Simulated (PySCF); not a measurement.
Gas-phase reaction: GeCl4 + 2 H2 ⇌ GeH4 + 2 Cl2

Computed with PySCF (xtb for GFN2) and rigid-rotor harmonic-oscillator thermochemistry at 1 bar. † marks an energy on the PBE0/def2-TZVP geometry and frequencies; other levels use their own. MP2 and CCSD(T) freeze the core. All species are closed-shell singlets. B3LYP is the form with VWN-RPA correlation. Ge: all electrons, no relativistic terms. MP2 isn't extrapolated to the basis-set limit; its ΔH°(298 K) is 644.4 kJ in def2-SVP and 638.1 kJ in def2-TZVPP. CCSD(T) isn't extrapolated to the basis-set limit; its ΔH°(298 K) is 598.4 kJ in def2-SVP and 593.3 kJ in def2-TZVPP. The harmonic model lacks anharmonicity and excited electronic states, which grow with temperature; levels with a mode under 35 cm⁻¹ are left out.

ΔH° and ΔS° at 298 K: B3LYP/def2-TZVP† 551 kJ, 53 J/K; CCSD(T)/def2-TZVPP† 593 kJ, 53 J/K; GFN2-xTB 490 kJ, 38 J/K; MP2/def2-SVP† 644 kJ, 53 J/K; MP2/def2-TZVPP† 638 kJ, 53 J/K; PBE/def2-TZVP† 549 kJ, 53 J/K.

Question: With the heat capacities included, give log10 K (1 bar) at 800, 1200, 1400, 1600, 2500 K from B3LYP/def2-TZVP†, CCSD(T)/def2-TZVPP†, GFN2-xTB, MP2/def2-SVP†, MP2/def2-TZVPP†, PBE/def2-TZVP†.

Answer: 
```
T (K)  B3LYP/def2-TZVP†  CCSD(T)/def2-TZVPP†  GFN2-xTB  MP2/def2-SVP†  MP2/def2-TZVPP†  PBE/def2-TZVP†
-----  ----------------  -------------------  --------  -------------  ---------------  --------------
800               -33.8                -36.6     -30.7          -39.9            -39.5           -33.7
1200              -22.2                -24.0     -20.3          -26.2            -25.9           -22.1
1400              -18.8                -20.4     -17.4          -22.3            -22.1           -18.7
1600              -16.3                -17.7     -15.2          -19.4            -19.2           -16.3
2500              -10.1                -10.9      -9.6          -12.0            -11.9           -10.0
```
